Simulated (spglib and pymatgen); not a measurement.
Space group Pnma (No. 62); a = 6.065 Å, b = 4.124 Å, c = 14.655 Å, α = 90.00°, β = 90.00°, γ = 90.00°

```csv
atom,site,symmetry,x,y,z
Ca,4c,.m.,0.3697,0.2500,0.3346
Ca,4c,.m.,0.1334,0.2500,0.5914
Cu,4c,.m.,0.1023,0.2500,0.9854
```

Question: How many optical modes are there at Γ, of which symmetry, and which show in IR and Raman spectra?

Answer: Point group mmm, 12 atoms in the primitive cell, 36 modes. Γ = 6Ag + 3B1g + 6B2g + 3B3g + 3Au + 6B1u + 3B2u + 6B3u. Acoustic: B1u + B2u + B3u. IR active: 5B1u + 2B2u + 5B3u. Raman active: 6Ag + 3B1g + 6B2g + 3B3g. Silent: 3Au. (Labels as in phonopy's character tables, standard setting.)

Coordinates from mp-12614 of the Materials Project (computed, not measured). By spglib and pymatgen, symprec 0.01 Å.
